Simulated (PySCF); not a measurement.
Gas-phase reaction: AlH₂Cl + Al ⇌ Cl + 2 AlH

Method: PySCF energies (xtb for GFN2) plus ideal-gas RRHO corrections (1 bar). † marks an energy on the PBE0/def2-TZVP geometry and frequencies; other levels use their own. 6-31G* has spherical d functions here. Open shells (unrestricted): Al (multiplicity 2, electronic degeneracy 6), Cl (multiplicity 2, electronic degeneracy 6); the rest are closed-shell singlets. GFN2 has no spin-polarisation term. Spin-orbit splitting is ignored; it lowers the true energy and changes the entropy of Al, Cl. B3LYP is the form with VWN-RPA correlation. AlH₂Cl: computed as isolated molecules; such fragments, hydroxides, amides, oligomers or adducts are transient or little studied in the gas. The harmonic model lacks anharmonicity and excited electronic states, which grow with temperature; levels with a mode under 35 cm⁻¹ are left out.

```json
[
 {"level": "B3LYP/6-31G*", "ΔE electronic, kJ": "397", "ΔH°(298 K), kJ": "384", "ΔS°(298 K), J/K": "126", "ΔG°(2500 K), kJ": "73"},
 {"level": "B3LYP/def2-TZVP†", "ΔE electronic, kJ": "403", "ΔH°(298 K), kJ": "391", "ΔS°(298 K), J/K": "126", "ΔG°(2500 K), kJ": "79"},
 {"level": "GFN2-xTB", "ΔE electronic, kJ": "416", "ΔH°(298 K), kJ": "404", "ΔS°(298 K), J/K": "125", "ΔG°(2500 K), kJ": "94"},
 {"level": "HF/def2-TZVP†", "ΔE electronic, kJ": "379", "ΔH°(298 K), kJ": "366", "ΔS°(298 K), J/K": "126", "ΔG°(2500 K), kJ": "55"},
 {"level": "PBE/def2-TZVP†", "ΔE electronic, kJ": "425", "ΔH°(298 K), kJ": "413", "ΔS°(298 K), J/K": "126", "ΔG°(2500 K), kJ": "102"},
 {"level": "PBE0/def2-SVP†", "ΔE electronic, kJ": "431", "ΔH°(298 K), kJ": "418", "ΔS°(298 K), J/K": "126", "ΔG°(2500 K), kJ": "107"},
 {"level": "ωB97X-V/def2-TZVP†", "ΔE electronic, kJ": "429", "ΔH°(298 K), kJ": "416", "ΔS°(298 K), J/K": "126", "ΔG°(2500 K), kJ": "105"}
]
```
ΔH° is lowest at HF/def2-TZVP† and highest at PBE0/def2-SVP†. No reference value is set beside these.
